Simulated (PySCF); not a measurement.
Isomers of C3H4O2. Isolated molecules, 0 K electronic values unless said otherwise. One relaxed conformer stands for each flexible species; it need not be the lowest. Strings in code marks are SMILES.

The four lowest singlet excitations (Tamm–Dancoff). The numbers are results of PySCF with B3LYP-D3(BJ)/def2-TZVP, not measurements. B3LYP has the VWN-RPA correlation part, as in Gaussian. Excitations are Tamm–Dancoff values on a coarser integration grid. The basis has no diffuse functions, so Rydberg states are missing or too high.

| state | energy (eV) | wavelength (nm) | oscillator strength |
|---|---|---|---|
| S1 | 4.71 | 263 | 0.000 |
| S2 | 6.80 | 182 | 0.027 |
| S3 | 6.94 | 179 | 0.530 |
| S4 | 7.51 | 165 | 0.000 |

Which member gives these states?
(A) `O=C=CCO`
(B) `OC1=COC1` (H–O–C–C torsion 0°)
(C) `C=CC(=O)O` (C–C–C–O torsion 180°, O–C–O–H torsion 0°)
(D) `O=CCC=O` (O–C–C–C torsion -70°, C–C–C–O torsion -126°)

C, `C=CC(=O)O` (C–C–C–O torsion 180°, O–C–O–H torsion 0°)
